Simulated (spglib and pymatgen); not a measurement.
Space group Pm-3m (No. 221); a = 4.882 Å, b = 4.882 Å, c = 4.882 Å, α = 90.00°, β = 90.00°, γ = 90.00°

```tsv
atom	site	symmetry	x	y	z
Pr	3c	4/mm.m	0.0000	0.5000	0.5000
Ga	1a	m-3m	0.0000	0.0000	0.0000
```

**Question.** List the spots of the zero-order Laue zone for the beam along [211].

**Answer.** one of each Friedel pair, out to 0.92 1/Å (kinematic intensities, thin crystal, no double diffraction; above 0.5 % of the strongest):

| hkl | g (1/Å) | d (Å) | I (%) |
|---|---|---|---|
| 0 1 -1 | 0.290 | 3.452 | 2.5 |
| 1 -1 -1 | 0.355 | 2.818 | 100 |
| 1 0 -2 | 0.458 | 2.183 | 1.1 |
| 1 -2 0 | 0.458 | 2.183 | 1.1 |
| 0 2 -2 | 0.579 | 1.726 | 42 |
| 1 1 -3 | 0.679 | 1.472 | 31 |
| 1 -3 1 | 0.679 | 1.472 | 31 |
| 2 -2 -2 | 0.710 | 1.409 | 28 |
| 2 0 -4 | 0.916 | 1.092 | 15 |
| 2 -4 0 | 0.916 | 1.092 | 15 |

The structure is the DFT-relaxed one (GGA, GGA+U or r2SCAN) of Materials Project entry mp-11406. By spglib and pymatgen, symprec 0.01 Å.
